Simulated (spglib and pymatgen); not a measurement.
Space group P4/nmm, origin choice 1 (No. 129); a = b = 3.9497 Å, c = 9.0675 Å, α = β = γ = 90.00°

| atom | site | symmetry | x | y | z |
|---|---|---|---|---|---|
| Cu | 2b | -4m2 | 0.5000 | 0.5000 | 0.5000 |
| Bi | 2c | 4mm | 0.5000 | 0.0000 | 0.1398 |
| Se | 2c | 4mm | 0.0000 | 0.5000 | 0.3272 |
| O | 2a | -4m2 | 0.0000 | 0.0000 | 0.0000 |

Task: Compute the powder pattern for neutron radiation (λ = 1.5401 Å).

Result: Simulated powder pattern, neutron, λ = 1.5401 Å (kinematic, ideal powder, no thermal factors, coherent scattering alone; the 30 strongest lines at most, above 1 %, up to 2θ = 90°):

| 2θ (°) | I/Imax (%) | hkl |
|---|---|---|
| 19.56 | 13 | (002) |
| 29.97 | 89 | (102) |
| 33.54 | 4.3 | (111) |
| 37.42 | 6.8 | (103) |
| 37.79 | 100 | (112) |
| 45.90 | 83 | (200) |
| 46.12 | 20 | (104) |
| 50.25 | 3.8 | (005) |
| 50.34 | 8.7 | (202) |
| 51.89 | 89 | (114) |
| 55.79 | 60 | (212) |
| 60.65 | 6.0 | (213) |
| 60.83 | 4.2 | (115) |
| 61.27 | 19 | (006) |
| 66.13 | 3.0 | (106) |
| 66.93 | 46 | (220) |
| 67.10 | 23 | (214) |
| 70.41 | 9.2 | (205) |
| 70.48 | 5.2 | (222) |
| 75.04 | 20 | (302) |
| 77.46 | 6.6 | (107) |
| 79.51 | 63 | (312) |
| 79.83 | 54 | (206) |
| 81.88 | 5.6 | (117) |
| 84.23 | 4.5 | (216) |
| 85.12 | 8.5 | (304) |
| 85.59 | 3.7 | (008) |
| 88.21 | 7.2 | (225) |
| 89.48 | 87 | (314) |
| 89.95 | 9.1 | (108) |

Coordinates from mp-23116 of the Materials Project (computed, not measured). Worked out with spglib and pymatgen to 0.01 Å.
